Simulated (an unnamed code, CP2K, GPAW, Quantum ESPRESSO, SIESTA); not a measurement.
# One structure in several programs: Nb2CS (P1, 8 atoms in the cell)

Self-consistent single point, at a second geometry (lattice scaled by 0.98). First geometry:

```
Nb2CS
1.0
    3.34360     0.00000     0.00000
   -1.67180     2.89564     0.00000
    0.00000     0.00000    11.58094
Nb C S
4 2 2
Direct
  0.65583   0.33980   0.91067
  0.32728   0.68051   0.09625
  0.33261   0.66052   0.40642
  0.65711   0.32986   0.59613
  0.00904   0.01678   0.99373
  0.02013   0.98942   0.49783
  0.34124   0.66209   0.74729
  0.65677   0.32102   0.25169
```

Shared settings, as the unnamed code writes them: kpoints.mp_grid.grid = 5 5 2; scf.occupations.method = fermi_dirac; scf.occupations.width = 0.0037 Ry. Potentials and cutoffs stand in the table.

```tsv
code	model	ΔF from the first geometry (meV/atom)	pressure (GPa)	largest force (eV/Å)	cutoff
SIESTA	LDA PW92, numerical atomic orbitals DZP, PseudoDojo LDA standard norm-conserving potentials (rewritten from UPF to PSML)	-14.9	4.71	2.505	grid 400 Ry
unnamed code	LDA (PW92), PAW files made with PBE	-24.0	2.44	2.167	30.9 Ry
GPAW	LDA (Perdew-Wang 92), GPAW PAW datasets LDA (gpaw-data 1.0.1)	-32.0	–	1.995	900 eV
Quantum ESPRESSO	LDA (PZ), GBRV 1.5 ultrasoft (LDA) pseudopotentials	-24.2	2.29	2.170	40 Ry
CP2K	LDA (Pade form), GPW, DZVP-MOLOPT-SR-GTH basis, GTH-PADE potentials (GTH_POTENTIALS)	-40.4	-0.81	1.770	grid 500 Ry
```

Size of the force on each atom (eV/Å): Sizes of forces hide their directions.

```tsv
code	Nb1	Nb2	Nb3	Nb4	C5	C6	S7	S8
SIESTA	2.505	1.402	1.355	1.437	1.589	1.849	0.542	0.614
unnamed code	2.167	1.118	1.116	1.283	1.540	1.803	0.537	0.580
GPAW	1.995	1.002	1.003	1.210	1.493	1.753	0.520	0.578
Quantum ESPRESSO	2.170	1.116	1.118	1.285	1.544	1.807	0.539	0.579
CP2K	1.770	0.844	0.866	1.114	1.449	1.704	0.516	0.584
```

A dash marks a value that a program does not give, or that is left out as unsure.

On the unnamed code's run: spin polarisation is off.

The spread over the programs that give each value: ΔF from the first geometry within 25.5 meV/atom; pressure within 5.52 GPa; largest force within 0.735 eV/Å.

SIESTA and CP2K use small atom-centred bases, whose incompleteness enters pressures, forces and empty levels differently from a plane-wave cutoff. The unnamed code's pressure is given at a fixed set of plane waves, as the other plane-wave codes print theirs; with its correction for the finite basis it is 2.53 GPa. The pressure of GPAW is left out: its cutoff lies under the one at which its stress was checked. The same LDA comes in different parametrisations, which differ slightly. In the pressure, SIESTA (by 2.35) and CP2K (by 3.17) lie more than 1 GPa from the median of the plane-wave programs. In the force vectors, SIESTA (by 0.350), GPAW (by 0.175) and CP2K (by 0.411) lie more than 0.08 eV/Å from the median of the plane-wave programs.

The shared mesh is coarse (it stands for a supercell whose shortest vector is 16 Å), so the values are not converged in it.

The starting cell comes from a database of computed structures (which also holds hypothetical and non-ambient phases and stackings), without a prior relaxation at this level. Its atoms were displaced at random from the sites of space group no. 194. For this run, on top of that: lattice scaled by 0.98.

Keys are those of the unnamed code.
